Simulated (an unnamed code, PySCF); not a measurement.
CH3BrCl2Si, SMILES C[Si](Cl)(Cl)Br. Atoms are numbered in the order given.

```xyz
8

C     -2.2331    -0.2528    -0.2658
Si    -0.4145     0.1099    -0.3540
Cl     0.4202    -0.8025    -2.0047
Cl    -0.0932     2.1412    -0.5119
Br     0.6173    -0.6325     1.4649
H     -2.3972    -1.3386    -0.1880
H     -2.6737     0.2396     0.6146
H     -2.7329     0.1209    -1.1732
```
Charge 0, spin multiplicity 1.

Geometry: TPSSh-D3(BJ)/def2-SVP.

Two levels are set side by side: PBE-D3(BJ)/def2-SVP (unnamed code) and TPSSh-D3(BJ)/def2-SVP (PySCF). Each level has its own optimised geometry; the coordinates shown are those of the second. Frequencies come from the Hessian of PySCF at each geometry. Differences are taken from unrounded values.

| quantity | TPSSh-D3(BJ) |
|---|---|
| mean bond length (Å) | 1.643 |
| bond C1–Si2 (Å) | 1.857 |
| bond Si2–Cl3 (Å) | 2.063 |
| bond Si2–Cl4 (Å) | 2.063 |
| bond Si2–Br5 (Å) | 2.219 |
| bond C1–H6 (Å) | 1.101 |
| bond C1–H7 (Å) | 1.101 |
| bond C1–H8 (Å) | 1.101 |
| highest harmonic wavenumber (cm⁻¹) | 3148 |
| mean harmonic wavenumber (cm⁻¹) | 1023 |
| zero-point energy (kcal/mol) | 26.32 |

**Question.** What does PBE-D3(BJ) give, and how far is it from TPSSh-D3(BJ)? (The exact figures need the calculation; the answer reports its results.)

**Answer.** 
| quantity | PBE-D3(BJ) | PBE-D3(BJ) minus TPSSh-D3(BJ) |
|---|---|---|
| mean bond length (Å) | 1.651 | 0.008 |
| bond C1–Si2 (Å) | 1.862 | 0.006 |
| bond Si2–Cl3 (Å) | 2.071 | 0.009 |
| bond Si2–Cl4 (Å) | 2.071 | 0.009 |
| bond Si2–Br5 (Å) | 2.231 | 0.012 |
| bond C1–H6 (Å) | 1.108 | 0.007 |
| bond C1–H7 (Å) | 1.108 | 0.007 |
| bond C1–H8 (Å) | 1.108 | 0.007 |
| highest harmonic wavenumber (cm⁻¹) | 3098 | -50 |
| mean harmonic wavenumber (cm⁻¹) | 995 | -28 |
| zero-point energy (kcal/mol) | 25.62 | -0.71 |

Exact exchange shortens and stiffens bonds; PBE has none. Differences between two approximate levels are no errors against the true value.
